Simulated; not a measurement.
**Worked example: self-consistent single point of CdIn2S4 (Fd-3m, 14 atoms in the cell) in the unnamed code**

Computed with PBE (plane waves, PAW; the unnamed code).

The input file:

Input for a build of the unnamed code from before 0.2:
```yaml
crystal:
  lattice:
    - [0.000000, 5.288371, 5.288371]
    - [5.288371, 0.000000, 5.288371]
    - [5.288371, 5.288371, 0.000000]
  atoms:
    - { symbol: Cd, position: [0.000000, 0.000000, 0.000000] }
    - { symbol: Cd, position: [0.250000, 0.250000, 0.250000] }
    - { symbol: In, position: [0.625000, 0.625000, 0.625000] }
    - { symbol: In, position: [0.125000, 0.625000, 0.625000] }
    - { symbol: In, position: [0.625000, 0.625000, 0.125000] }
    - { symbol: In, position: [0.625000, 0.125000, 0.625000] }
    - { symbol: S, position: [0.386000, 0.386000, 0.386000] }
    - { symbol: S, position: [0.408000, 0.864000, 0.864000] }
    - { symbol: S, position: [0.386000, 0.386000, 0.842000] }
    - { symbol: S, position: [0.864000, 0.408000, 0.864000] }
    - { symbol: S, position: [0.842000, 0.386000, 0.386000] }
    - { symbol: S, position: [0.864000, 0.864000, 0.864000] }
    - { symbol: S, position: [0.386000, 0.842000, 0.386000] }
    - { symbol: S, position: [0.864000, 0.864000, 0.408000] }
kpoints:
  mp_grid: { grid: [4, 4, 4] }
hamiltonian:
  xc: pbe
  pseudopotentials: { kind: paw }
scf:
  occupations: { method: fermi_dirac, width: 0.136 eV }
output:
  forces: true
  eigenvalues: true
  stress: true
```

The program printed (abridged):

```
WARN basis.ecutwfc = 420 eV, the default
WARN dft: RAYON_NUM_THREADS=1 ignored (pool sized by the plan → 1); use --threads N
scf.n_bands auto-derived: 86 (N_el = 140.0; filled up to band 70; 84 by the electrons, moments and atoms)
Pseudopotentials: kind: paw
Pseudopotential: Cd, paw, valence charge 20
Pseudopotential: In, paw, valence charge 13
Pseudopotential: S, paw, valence charge 6
Crystal: 14 atoms, lattice volume = 295.798 Å³
Basis set: ecut = 420 eV, 5817 PW (Γ), exchange–correlation on 100×100×100 points (8 copies of the dense FFT grid, shifted against one another)
Bands: 86, of which v1, the nominal top of the filled ones, is band 70 counted from 1 (69 counted from 0)
Symmetry: 48 space group operations
Space group: Fd-3m (ITA 227), of the structure as read, at distance tolerance 6.7e-5 Å
k-points: 8 of 64
Initial density: superposition of atomic densities (neutral atoms: chi_scale 0, normalization atom), corrected by the library's trained network
Initial wavefunctions: pseudopotential atomic-orbital guess
Eigensolver: davidson
Functional: x = pbe(κ = 0.804, μ = 0.2195149727645171), c = pbe(β = 0.06672455060314922)
SCF iter   1: F=—  HF=-46124.027709 eV  |F-HF|=—  |Δ(HF+E_count)|=         —  Δρ=6.79e-4  dr2=1.26e-3  ethr=1.77e-3  ⟨swp⟩=7.9  Hψ=2720  notcnv=0  defer=2
all-band conjugate gradients solve this SCF's bands
preconditioner: auto → Resta (q_TF=auto, 2.409 Å⁻¹)
SCF iter   2: F=—  HF=-46124.028035 eV  |F-HF|=—  |Δ(HF+E_count)|=   3.26e-4  Δρ=4.42e-4  dr2=5.87e-4  ethr=9.03e-7  ⟨swp⟩=3.0  Hψ=1491  notcnv=0  defer=2
SCF iter   3: F=—  HF=-46124.028455 eV  |F-HF|=—  |Δ(HF+E_count)|=   4.20e-4  Δρ=1.21e-4  dr2=4.23e-5  ethr=4.19e-7  ⟨swp⟩=2.0  Hψ=990  notcnv=0  defer=2
SCF iter   4: F=—  HF=-46124.028409 eV  |F-HF|=—  |Δ(HF+E_count)|=   4.57e-5  Δρ=4.53e-5  dr2=8.45e-6  ethr=3.02e-8  ⟨swp⟩=2.0  Hψ=1006  notcnv=0  defer=2
SCF iter   5: F=—  HF=-46124.028413 eV  |F-HF|=—  |Δ(HF+E_count)|=   3.41e-6  Δρ=1.53e-5  dr2=7.97e-7  ethr=6.04e-9  ⟨swp⟩=2.4  Hψ=961  notcnv=0  defer=2
SCF iter   6: F=—  HF=-46124.028413 eV  |F-HF|=—  |Δ(HF+E_count)|=   5.29e-7  Δρ=6.90e-6  dr2=2.60e-7  ethr=5.70e-10  ⟨swp⟩=2.0  Hψ=1197  notcnv=0  defer=2
SCF iter   7: F=-46124.028413 eV  HF=-46124.028413 eV  |F-HF|=4.79e-9  |Δ(HF+E_count)|=   4.59e-8  Δρ=1.76e-6  dr2=1.59e-8  ethr=7.14e-11  ⟨swp⟩=10.0  Hψ=2652  notcnv=0
SCF 1 converged in 7 iterations: F = -46124.028413 eV  dr2 = 1.59e-8
SCF converged after 7 iterations
Free energy (F): -46124.028413 eV
Harris-Foulkes:  -46124.028413 eV  (|F-HF|=4.79e-9)
Internal energy: -46124.027642 eV  (E = F + TS)
E sigma→0 (E₀):  -46124.028028 eV
Entropy (-TS):   -0.000771 eV (-0.055 meV/atom)
Fermi energy:    9.087986 eV
--- Per-component energies (eV) ---
  E_band       = -1045.805134
  E_kinetic    = 2865.166942
  E_local      = -13542.271232  (includes V_loc(G=0)·N_el)
  E_nonlocal   = 1775.042361
  E_hartree    = 5880.831619
  E_xc         = -1997.858709
  E_vxc        = -1549.632116  (∫ρ·V_xc dr)
  E_paw        = -29604.435898  (= ΣΔE_a)
  E_vpaw       = -2355.767591  (= ΣTr[D̂ρ^β])
  E_aug_tail   = 0.000149  (compensation charges beyond the density's cutoff)
  E_ewald      = -11500.502875
  E_smearing   = -0.000771  (= −TS)
  E_closure    = 0.000000  (closes the sum)
  Σ components = -46124.028413   (vs F -46124.028413, Δ=0.00e0)
--- Forces (eV/Å), atoms counted from 1 ---
  atom   1  Cd     0.00000000    -0.00000000    -0.00000000
  atom   2  Cd     0.00000000     0.00000000    -0.00000000
  atom   3  In     0.00000000    -0.00000000     0.00000000
  atom   4  In     0.00000000    -0.00000000    -0.00000000
  atom   5  In     0.00000000    -0.00000000    -0.00000000
  atom   6  In     0.00000000    -0.00000000     0.00000000
  atom   7  S     -0.54609511    -0.54609511    -0.54609511
  atom   8  S      0.54609511    -0.54609511    -0.54609511
  atom   9  S      0.54609511     0.54609511    -0.54609511
  atom  10  S     -0.54609511     0.54609511    -0.54609511
  atom  11  S     -0.54609511     0.54609511     0.54609511
  atom  12  S      0.54609511     0.54609511     0.54609511
  atom  13  S      0.54609511    -0.54609511     0.54609511
  atom  14  S     -0.54609511    -0.54609511     0.54609511
  max |Σ_I F_I| component: 3.33e-16 eV/Å
--- Stress (GPa, compression-positive) ---
       11.423516      -0.000000      -0.000000
       -0.000000      11.423516       0.000000
        0.000000      -0.000000      11.423516
  P = ⅓ Tr σ = 11.4235 GPa (114.235 kbar)
  The stress holds the Pulay correction. Without it, at fixed plane waves, as pw.x and ABINIT print it: P = 11.3777 GPa
--- Band table (eV; the first three rows and the last of 8) ---
  k-point 0: bands = ["-93.4936", "-93.4936", "-54.5659", "-54.5659", "-54.5659", "-54.5659", "-54.5659", "-54.5659", "-6.3787", "-6.3787", "-6.3787", "-5.9801", "-5.7613", "-5.7613", "-5.6735", "-5.6735", "-5.6735", "-5.5744", "-5.5744", "-5.5744", [...]
  k-point 1: bands = ["-93.4936", "-93.4936", "-54.5659", "-54.5659", "-54.5659", "-54.5659", "-54.5659", "-54.5659", "-6.3747", "-6.3120", "-6.3120", "-5.9089", "-5.8364", "-5.8364", "-5.7148", "-5.7148", "-5.6738", "-5.5795", "-5.5665", "-5.5665", [...]
  k-point 2: bands = ["-93.4936", "-93.4936", "-54.5659", "-54.5659", "-54.5659", "-54.5659", "-54.5659", "-54.5659", "-6.3717", "-6.1880", "-6.1880", "-6.0050", "-6.0050", "-5.8143", "-5.7180", "-5.7180", "-5.6740", "-5.6060", "-5.5619", "-5.5619", [...]
  k-point 7: bands = ["-93.4936", "-93.4936", "-54.5659", "-54.5659", "-54.5659", "-54.5659", "-54.5659", "-54.5659", "-6.2358", "-6.2358", "-6.1049", "-6.1049", "-5.9450", "-5.9450", "-5.6946", "-5.6946", "-5.6912", "-5.6912", "-5.5652", "-5.5652", [...]
```

The run converged in 7 iterations.

The starting cell comes from a database of published, mostly measured structures (it also holds non-ambient and calculated ones), without a prior relaxation at this level. Its lattice was rescaled by a random factor within 2.5 % of one. With a pressure of about 11 GPa the cell is away from its equilibrium volume at this level. The unnamed code's pressure includes its estimate of the finite-basis (Pulay) stress.
